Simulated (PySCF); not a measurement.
Gas-phase reaction: GaH2Cl + 3 GaCl3 ⇌ 2 HCl + 4 GaCl2

Energies from PySCF, thermal terms from the rigid-rotor harmonic-oscillator model, ideal gas at 1 bar. † marks an energy on the PBE0/def2-TZVP geometry and frequencies; other levels use their own. CCSD(T) freezes the core. 6-31G* has spherical d functions here. Open shells (unrestricted): GaCl2 (multiplicity 2); the rest are closed-shell singlets. Ga: all electrons, no relativistic terms. GaH2Cl, GaCl2: computed as isolated molecules; such fragments, hydroxides, amides, oligomers or adducts are transient or little studied in the gas. CCSD(T) isn't extrapolated to the basis-set limit; its ΔH°(298 K) is 633.0 kJ in def2-SVP and 620.1 kJ in def2-TZVPP. The harmonic model lacks anharmonicity and excited electronic states, which grow with temperature; levels with a mode under 35 cm⁻¹ are left out. Soft modes under 120 cm⁻¹ make the harmonic entropy rough for GaCl2.

```csv
level,"ΔE electronic, kJ","ΔH°(298 K), kJ","ΔS°(298 K), J/K","ΔG°(2000 K), kJ"
CCSD(T)/def2-SVP†,637,633,342,-12
CCSD(T)/def2-TZVPP†,624,620,342,-25
HF/6-31G*,500,497,343,-151
PBE/def2-TZVP†,532,528,342,-117
LDA/def2-TZVP†,622,618,342,-27
```
ΔH° is lowest at HF/6-31G* and highest at CCSD(T)/def2-SVP†. No reference value is set beside these.
